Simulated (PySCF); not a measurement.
ClGeH3Zn. Atoms are numbered in the order given.

```xyz
6

Zn     0.0000     0.0000    -0.5919
Cl     0.0000     0.0000    -2.7207
Ge     0.0000     0.0000     1.7804
H      1.2527     0.7232     2.3451
H     -1.2527     0.7232     2.3451
H      0.0000    -1.4465     2.3451
```

Geometry optimised at PBE-D3(BJ)/def2-SVP. The structure was generated by enumeration; whether it is a known compound was not checked.

These are PBE-D3(BJ)/def2-SVP run with PySCF values and carry that method's errors.

Frequencies are harmonic and unscaled.

Modes within 1.5 cm⁻¹ of each other (mostly degenerate sets) share a row, with their intensities summed.

```
mode   ν (cm⁻¹)  IR (km/mol)  moving atoms (share of kinetic energy)
-----  --------  -----------  --------------------------------------
1–2          77         12.5                Zn 56 %, Cl 31 %, Ge 9 %
3           218          2.0               Ge 53 %, Cl 29 %, Zn 16 %
4–5         406          5.9                                  H 93 %
6           429         56.4                        Cl 51 %, Zn 47 %
7           758        201.9                                  H 97 %
8–9         854         51.5                                  H 99 %
10         2063         64.7                                 H 100 %
11–12      2079        197.9                                  H 98 %
```
